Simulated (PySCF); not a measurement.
The scaffold SiH2(OH)-X carries different groups X. Isolated molecules, 0 K electronic values unless said otherwise. One relaxed conformer stands for each flexible species; it need not be the lowest. Strings in code marks are SMILES.

The vertical ionisation energy (Delta-SCF) from two functionals at the same geometries (PBE0-D4/def2-TZVP), both in PySCF: PBE-D3(BJ)/def2-TZVP and PBE0-D4/def2-TZVP. Delta-SCF ions had no search for a lower state. 

```csv
species,PBE-D3(BJ)/def2-TZVP (eV)
X = H (`O[SiH3]`),10.90
"X = ethyl (`O[SiH2]CC` (C–C–Si–O torsion 178°, C–Si–O–H torsion 71°))",9.72
X = isopropyl,9.35
"X = methoxy (`[SiH2](O)OC` (C–O–Si–O torsion -164°, O–Si–O–H torsion 56°))",9.89
X = ethynyl (`C#C[SiH2]O`),10.11
X = boryl (`B[SiH2]O`),9.87
X = germyl (`O[SiH2][GeH3]` (H–O–Si–Ge torsion 60°)),9.56
"X = difluoromethyl (`O[SiH2]C(F)F` (H–O–Si–C torsion 51°, O–Si–C–F torsion -53°))",10.19
X = cyanomethyl,10.42
X = AlH2 (`[AlH2][SiH2]O`),9.02
```

Q: What does PBE0-D4/def2-TZVP give for each?

A: 
- X = H (`O[SiH3]`): 11.25
- X = ethyl (`O[SiH2]CC` (C–C–Si–O torsion 178°, C–Si–O–H torsion 71°)): 10.14
- X = isopropyl: 9.75
- X = methoxy (`[SiH2](O)OC` (C–O–Si–O torsion -164°, O–Si–O–H torsion 56°)): 10.36
- X = ethynyl (`C#C[SiH2]O`): 10.50
- X = boryl (`B[SiH2]O`): 10.20
- X = germyl (`O[SiH2][GeH3]` (H–O–Si–Ge torsion 60°)): 9.86
- X = difluoromethyl (`O[SiH2]C(F)F` (H–O–Si–C torsion 51°, O–Si–C–F torsion -53°)): 10.77
- X = cyanomethyl: 10.87
- X = AlH2 (`[AlH2][SiH2]O`): 9.29
Over these rows, drawn at random from the members with no instability flagged (it was tested for open shells, ions and some series alone), PBE minus PBE0-D4: mean -0.40 eV, from -0.58 eV to -0.27 eV.
